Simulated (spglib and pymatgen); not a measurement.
**Sm$_{3}$IrO$_{7}$: a form to analyse**

This cell was written in a non-standard basis with a shifted origin.

```
CELL_PARAMETERS angstrom
    -10.78831     0.00000     0.00000
      0.00000     0.00000     7.46620
     -5.39416     3.68453     0.00000
ATOMIC_POSITIONS crystal
  Ir 0.56333 0.22770 0.09051
  Ir 0.56333 0.72770 0.09051
  O  0.95532 0.47770 0.04277
  O  0.62258 0.68810 0.71663
  O  0.50408 0.76730 0.46439
  O  0.24870 0.18810 0.46439
  O  0.21908 0.47770 0.04277
  O  0.87796 0.68810 0.71663
  O  0.24870 0.76730 0.46439
  O  0.65878 0.97770 0.89961
  O  0.87796 0.26730 0.71663
  O  0.46788 0.47770 0.28141
  O  0.17134 0.97770 0.13825
  O  0.50408 0.18810 0.46439
  O  0.62258 0.26730 0.71663
  O  0.90758 0.97770 0.13825
  Sm 0.58760 0.47770 0.48705
  Sm 0.53906 0.97770 0.69397
  Sm 0.06333 0.22770 0.09051
  Sm 0.98414 0.97770 0.69397
  Sm 0.06333 0.72770 0.09051
  Sm 0.14252 0.47770 0.48705
```

Find the space group, the conventional cell and the occupied Wyckoff positions.

Orthorhombic, point group mmm, Pearson symbol oS44; the primitive cell holds 22 atoms. Sites, in one of the equivalent choices of origin:

Space group Cmcm (No. 63); a = 10.7883 Å, b = 7.3691 Å, c = 7.4662 Å, α = β = γ = 90.00°

| atom | site | symmetry | x | y | z |
|---|---|---|---|---|---|
| Sm | 4a | 2/m.. | 0.0000 | 0.0000 | 0.0000 |
| Sm | 8g | ..m | 0.2225 | 0.3017 | 0.2500 |
| Ir | 4b | 2/m.. | 0.0000 | 0.5000 | 0.0000 |
| O | 4c | m2m | 0.0000 | 0.4045 | 0.2500 |
| O | 8g | ..m | 0.1319 | 0.0239 | 0.2500 |
| O | 16h | 1 | 0.3723 | 0.1869 | 0.0396 |

Coordinates from mp-15326 of the Materials Project (computed, not measured). Worked out with spglib and pymatgen to 0.01 Å.
